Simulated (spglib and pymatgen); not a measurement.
An unreduced description of a crystal follows.

```cif
data_Cd4La2Pd2
_chemical_formula_sum 'Cd4 La2 Pd2'
_space_group_name_H-M_alt 'P 1'
_space_group_IT_number 1
_cell_length_a 5.52214
_cell_length_b 9.49121
_cell_length_c 5.52214
_cell_angle_alpha 79.614
_cell_angle_beta 133.642
_cell_angle_gamma 79.614
loop_
_space_group_symop_operation_xyz
  'x, y, z'
loop_
_atom_site_label
_atom_site_type_symbol
_atom_site_fract_x
_atom_site_fract_y
_atom_site_fract_z
_atom_site_occupancy
Cd1 Cd 0.77424 0.87222 0.85284 1
Cd2 Cd 0.58200 0.77348 0.24256 1
Cd3 Cd 0.37298 0.27348 0.45158 1
Cd4 Cd 0.98326 0.37222 0.64382 1
La1 La 0.49205 0.57285 0.73377 1
La2 La 0.86419 0.07285 0.36163 1
Pd1 Pd 0.14798 0.07285 0.07784 1
Pd2 Pd 0.20826 0.57285 0.01756 1
```

Task: Determine the space group and list the independent atoms.

Result: Orthorhombic, point group mmm, Pearson symbol oS16; the primitive cell holds 8 atoms. Sites, in one of the equivalent choices of origin:

Space group Cmcm (No. 63); a = 4.347 Å, b = 10.153 Å, c = 8.437 Å, α = β = γ = 90.00°

```json
[
 {"atom": "La", "site": "4c", "symmetry": "m2m", "x": "0.0000", "y": "0.0639", "z": "0.7500"},
 {"atom": "Cd", "site": "8f", "symmetry": "m..", "x": "0.0000", "y": "0.6455", "z": "0.0494"},
 {"atom": "Pd", "site": "4c", "symmetry": "m2m", "x": "0.0000", "y": "0.2199", "z": "0.2500"}
]
```

The structure is the DFT-relaxed one (GGA, GGA+U or r2SCAN) of Materials Project entry mp-12469. Worked out with spglib and pymatgen to 0.01 Å.
